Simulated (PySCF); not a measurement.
Gas-phase reaction: Al2O + 4 HF + O3 = 2 AlF2OH + H2O2

Energies from PySCF, thermal terms from the rigid-rotor harmonic-oscillator model, ideal gas at 1 bar. S°(298 K) at PBE0/def2-TZVP differs from the NASA 1993 table for Al2O (+6 J/mol/K), H2O2 (-8 J/mol/K); whether the harmonic model or the table's entry is off was not settled. † marks an energy on the PBE0/def2-TZVP geometry and frequencies; other levels use their own. MP2 and CCSD(T) freeze the core. 6-31G* has spherical d functions here. All species are closed-shell singlets. B3LYP is the form with VWN-RPA correlation. No R ln 2 is added for the mirror-image form of H2O2. AlF2OH: computed as isolated molecules; such fragments, hydroxides, amides, oligomers or adducts are transient or little studied in the gas. MP2 isn't extrapolated to the basis-set limit; its ΔH°(298 K) is -1305.0 kJ in def2-SVP and -1322.6 kJ in def2-TZVPP. CCSD(T) isn't extrapolated to the basis-set limit; its ΔH°(298 K) is -1275.9 kJ in def2-SVP and -1306.2 kJ in def2-TZVPP. The harmonic model lacks anharmonicity and excited electronic states, which grow with temperature; levels with a mode under 35 cm⁻¹ are left out. Strong static correlation: O3. Internal rotation in H2O2 is treated as a harmonic vibration of one conformer, which makes the entropy rough. Soft modes under 120 cm⁻¹ make the harmonic entropy rough for Al2O. Warning, large T1 diagnostic: Al2O, O3 (CCSD(T)/def2-SVP†, CCSD(T)/def2-TZVPP†).

| level | ΔE electronic, kJ | ΔH°(298 K), kJ | ΔS°(298 K), J/K | ΔG°(600 K), kJ |
|---|---|---|---|---|
| B3LYP/6-31G* | -1397 | -1370 | -369 | -1148 |
| CCSD(T)/def2-SVP† | -1300 | -1276 | -365 | -1056 |
| CCSD(T)/def2-TZVPP† | -1330 | -1306 | -365 | -1086 |
| HF/6-31G* | -1550 | -1523 | -368 | -1300 |
| MP2/def2-SVP† | -1329 | -1305 | -365 | -1085 |
| MP2/def2-TZVPP† | -1347 | -1323 | -365 | -1103 |
| PBE0/def2-QZVP† | -1336 | -1312 | -365 | -1092 |
| PBE0/def2-SVP† | -1341 | -1317 | -365 | -1097 |
| r2SCAN/def2-TZVP† | -1375 | -1350 | -365 | -1130 |
| LDA/def2-TZVP† | -1312 | -1288 | -365 | -1068 |
ΔH° is lowest at HF/6-31G* and highest at CCSD(T)/def2-SVP†. No reference value is set beside these.
